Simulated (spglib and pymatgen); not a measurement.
BaHo2CuO5 in Pnma

Space group Pnma (No. 62); a = 12.219 Å, b = 5.689 Å, c = 7.205 Å, α = β = γ = 90.00°

| atom | site | symmetry | x | y | z |
|---|---|---|---|---|---|
| Ba | 4c | .m. | 0.0958 | 0.7500 | 0.0689 |
| Ho | 4c | .m. | 0.0739 | 0.2500 | 0.3969 |
| Ho | 4c | .m. | 0.2870 | 0.2500 | 0.1135 |
| Cu | 4c | .m. | 0.1606 | 0.2500 | 0.7823 |
| O | 4c | .m. | 0.1002 | 0.2500 | 0.0854 |
| O | 8d | 1 | 0.2281 | 0.5031 | 0.3564 |
| O | 8d | 1 | 0.0681 | 0.0051 | 0.6609 |

### Question
Decompose the zone-centre vibrations into irreducible representations and say which are IR or Raman active.

### Answer
Point group mmm, 36 atoms in the primitive cell, 108 modes. Γ = 16Ag + 11B1g + 16B2g + 11B3g + 11Au + 16B1u + 11B2u + 16B3u. Acoustic: B1u + B2u + B3u. IR active: 15B1u + 10B2u + 15B3u. Raman active: 16Ag + 11B1g + 16B2g + 11B3g. Silent: 11Au. (Labels as in phonopy's character tables, standard setting.)

Structure: Materials Project mp-17878, relaxed with DFT. Worked out with spglib and pymatgen to 0.01 Å.
